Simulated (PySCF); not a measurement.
Members of the series Al-XY, Y = fluoro; each row names its spin state. Gas-phase values, no solvent. One relaxed conformer stands for each flexible species; it need not be the lowest. Strings in code marks are SMILES.

Quantity: adiabatic spin-state energy, in kcal/mol. The DFT solution of `[F][Al-][AlH2]` is unstable or spin-contaminated; the geometry comes from it.

A: `[F][Al-][SH]`: multiplicity 3 minus multiplicity 1
B: `[F][Al-][AlH2]`: multiplicity 3 minus multiplicity 1
C: `N#[C][Al-][F]`: multiplicity 3 minus multiplicity 1

**Question.** Order them by adiabatic spin-state energy (lowest first) at the level PBE-D3(BJ)/def2-TZVPD // PBE0-D3(BJ)/def2-TZVPD (PySCF).

**Answer.** B (2.91 kcal/mol), C (30.3 kcal/mol), A (38.8 kcal/mol)
